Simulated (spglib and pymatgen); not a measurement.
## CdAg in Amm2

Space group Amm2 (No. 38); a = 4.760 Å, b = 2.951 Å, c = 5.400 Å, α = 90.00°, β = 90.00°, γ = 90.00°

| atom | site | symmetry | x | y | z |
|---|---|---|---|---|---|
| Cd | 2b | mm2 | 0.5000 | 0.5000 | 0.1606 |
| Ag | 2a | mm2 | 0.0000 | 0.0000 | 0.3394 |

Q: Generate every atomic position in the conventional cell.

A: 4 atoms, in fractional coordinates:

| atom | x | y | z |
|---|---|---|---|
| Cd | 0.5000 | 0.0000 | 0.6606 |
| Cd | 0.5000 | 0.5000 | 0.1606 |
| Ag | 0.0000 | 0.0000 | 0.3394 |
| Ag | 0.0000 | 0.5000 | 0.8394 |

Coordinates from mp-1226728 of the Materials Project (computed, not measured). (spglib and pymatgen; tolerance 0.01 Å.)
